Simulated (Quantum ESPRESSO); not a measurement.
NaLi₇O₄, space group P-43m (No. 215):

```xyz
12
Lattice="4.7822 0.0000 0.0000 0.0000 4.7822 0.0000 0.0000 0.0000 4.7822" Properties=species:S:1:pos:R:3 pbc="T T T"
Na     1.1955     1.1955     3.5866
Li     1.1955     3.5866     3.5866
O     -0.0575    -0.0575     0.0575
Li     1.1955     3.5866     1.1955
Li     1.1955     1.1955     1.1955
O     -0.0575     2.4486     2.3336
Li     3.5866     1.1955     1.1955
Li     3.5866     3.5866     1.1955
O      2.4486    -0.0575     2.3336
Li     3.5866     3.5866     3.5866
Li     3.5866     1.1955     3.5866
O      2.4486     2.4486     0.0575
```
The cell was made here from a computed Materials Project entry: one of 8 Li replaced by Na, cell and atoms relaxed (PBE without dispersion, pw.x of a modified build of Quantum ESPRESSO, symmetry kept). The parent is Li2O in Fm-3m. The swapped cell is a model, not a known phase. Stability against distortions was not tested.

```json
[
 {"site": "Na", "Wyckoff letter": "a", "site symmetry": "-43m"},
 {"site": "Li1", "Wyckoff letter": "d", "site symmetry": "-42m"},
 {"site": "O", "Wyckoff letter": "e", "site symmetry": "3m"},
 {"site": "Li2", "Wyckoff letter": "c", "site symmetry": "-42m"},
 {"site": "Li3", "Wyckoff letter": "b", "site symmetry": "-43m"}
]
```

Cores are frozen. Against all-electron runs on small test molecules, this scheme's |Vzz| missed by −2 to +6 % on O.

Question: Where does symmetry force the field gradient to vanish or to be axial, and what does PBE PAW (JTH datasets; density from pw.x of Quantum ESPRESSO, gradients reconstructed from it by a script) give?

Answer: 
```csv
site,by symmetry,Vzz (a.u.),η_Q
Na,vanishes (cubic site),0,–
Li1,"axial, η = 0 (an axis of order 3 or more)",under 0.02,–
O,"axial, η = 0 (an axis of order 3 or more)",-0.203,0.00
Li2,"axial, η = 0 (an axis of order 3 or more)",under 0.02,–
Li3,vanishes (cubic site),0,–
```
